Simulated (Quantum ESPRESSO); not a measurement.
Entries from a set of simulations; values are calculated unless marked as measured.

**Fixed-spin-moment curve of ZnCo**

The structure is hexagonal, space group P-6m2 (No. 187). The conventional cell has a = 2.607 Å, b = 2.607 Å, c = 4.172 Å, α = 90.00°, β = 90.00°, γ = 120.00°. Nearest to Zn lie 6 Co at 2.57 Å and 6 Zn at 2.61 Å. Nearest to Co lie 6 Zn at 2.57 Å and 6 Co at 2.61 Å. Farther neighbours are not listed.

```yaml
method: PBE; plane waves with GBRV 1.5 PBE potentials, no spin-orbit coupling (and 1 further level or step)
program: Quantum ESPRESSO 7.5
settings_of_one_run: GBRV 1.5 PBE, potential files Co: co_pbe_v1.2.uspp.F.UPF, Zn: zn_pbe_v1.uspp.F.UPF, cutoff 544.23 eV, 12×12×12 k-mesh, 27 bands, fermi-dirac occupations, smearing width 0.136 eV, collinear spin, SCF threshold 4.00e-9, starting moments 0 2 μB
cost: 12 runs, 6.2 min in all on 2 MPI ranks of Arm Neoverse V2, shared host (the runs of this entry)
notes: The run is spin-polarised, with a total moment of 1.39 μB a cell (absolute 1.64). The cell holds one seeded atom, so opposed orders, which may lie lower, cannot form in it.
moment_of_the_free_run: 1.39 μB a cell
energy_at_zero_total_moment: 111 meV a cell over the lowest
delta_e_delta_m2_from_the_lowest_point_to_1p59_and_to_1p19_mu_b: 356 and 263 meV/μB²
```

At zero total moment the site moments vanish, so the 111 meV a cell is the energy of forming them. The points show one minimum alone.

[Logs and program files are shortened in this print: banners, set-up blocks, solver, clock and traceback lines can be left out without a mark of their own.]

[Logs are printed without paths, hosts, clocks, repeated set-up lines and the standing remarks that a program may print on its own settings, such as how far it seeks lower states.]

[Hosts, paths, dates, database ids (printed as entryN), source tags and the programs' standing remarks are cut or masked in the printed files.]

[Where a cell is said to come from a database of computed structures, the database is the Materials Project.]
